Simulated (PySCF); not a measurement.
Gas-phase reaction: 6 ZnCH3 ⇌ 5 ZnH2 + Zn + 2 C3H4 (propyne)

Energies from PySCF (xtb for GFN2), thermal terms from the rigid-rotor harmonic-oscillator model, ideal gas at 1 bar. † marks an energy on the PBE0/def2-TZVP geometry and frequencies; other levels use their own. MP2 and CCSD(T) freeze the core. 6-31G* has spherical d functions here. Open shells (unrestricted): ZnCH3 (multiplicity 2); the rest are closed-shell singlets. GFN2 has no spin-polarisation term. B3LYP is the form with VWN-RPA correlation. Zn: all electrons, no relativistic terms. ZnCH3, ZnH2: computed as isolated molecules; such fragments, hydroxides, amides, oligomers or adducts are transient or little studied in the gas. MP2 isn't extrapolated to the basis-set limit. CCSD(T) isn't extrapolated to the basis-set limit.

```
level                ΔH°(298 K), kJ
-------------------  --------------
B3LYP/6-31G*                    186
BLYP/def2-TZVP†                   …
CCSD(T)/def2-TZVPP†              -1
GFN2-xTB                       -685
MP2/def2-SVP†                     …
MP2/def2-TZVPP†                   …
PBE0/def2-SVP†                    …
ωB97X-V/def2-TZVP†              -31
```

### Question
Fill in the missing entries.

### Answer

- BLYP/def2-TZVP†, ΔH°(298 K), kJ: -22
- MP2/def2-SVP†, ΔH°(298 K), kJ: -3
- MP2/def2-TZVPP†, ΔH°(298 K), kJ: 1
- PBE0/def2-SVP†, ΔH°(298 K), kJ: 90
